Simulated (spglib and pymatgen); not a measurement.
Simulated powder pattern, Cu Kα, λ = 1.54184 Å (kinematic, ideal powder, no thermal factors, no anomalous dispersion; the 14 strongest lines at most, above 1 %, up to 2θ = 90°):

| 2θ (°) | I/Imax (%) |
|---|---|
| 33.69 | 24 |
| 36.39 | 71 |
| 39.62 | 100 |
| 40.48 | 95 |
| 41.16 | 22 |
| 44.42 | 25 |
| 62.03 | 25 |
| 64.26 | 25 |
| 67.05 | 33 |
| 68.84 | 14 |
| 70.85 | 30 |
| 77.30 | 15 |
| 82.35 | 14 |
| 85.36 | 17 |

**Question.** To which candidate does the pattern belong?
(A) ErOs2, P6₃/mmc (No. 194), a = b = 5.3203 Å, c = 8.7720 Å, α = β = 90.00°, γ = 120.00°
(B) Al2Os, I4/mmm (No. 139), a = b = 3.1553 Å, c = 8.3025 Å, α = β = γ = 90.00°
(C) ErSi, Pnma (No. 62), a = 7.8025 Å, b = 3.7887 Å, c = 5.6253 Å, α = β = γ = 90.00°
(D) OsO4, C2 (No. 5), a = 9.3313 Å, b = 4.7927 Å, c = 4.9267 Å, α = γ = 90.00°, β = 119.19°

**Answer.** A, ErOs2, P6₃/mmc (No. 194), a = b = 5.3203 Å, c = 8.7720 Å, α = β = 90.00°, γ = 120.00°

Other candidates: ErSi, DFT-relaxed, Materials Project mp-1079295; Al2Os, DFT-relaxed, Materials Project mp-7188; OsO4, DFT-relaxed, Materials Project mp-551905.

Coordinates from mp-1102333 of the Materials Project (computed, not measured). By spglib and pymatgen, symprec 0.01 Å.
